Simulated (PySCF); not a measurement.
Gas-phase reaction: 4 Sb(CH3)3 + 2 C6H6 = Sb4 + 6 C4H8 (trans-2-butene)

Computed with PySCF and rigid-rotor harmonic-oscillator thermochemistry at 1 bar. † marks an energy on the PBE0/def2-TZVP geometry and frequencies. MP2 freezes the core. All species are closed-shell singlets. Sb: scalar-relativistic def2 core potential, no spin-orbit coupling. MP2 isn't extrapolated to the basis-set limit.

ωB97M-V/def2-TZVP† gives ΔH°(298 K) = -66 kJ.

### Question
What do LDA/def2-TZVP†, BLYP/def2-TZVP†, MP2/def2-SVP† give?

### Answer
LDA/def2-TZVP†: -113 kJ; BLYP/def2-TZVP†: -133 kJ; MP2/def2-SVP†: -227 kJ. For scale, ΔH°(298 K) is -66 kJ at this level, -58 kJ at ωB97X-V/def2-TZVP†, and runs from -274 to -58 kJ over the 16 levels computed.
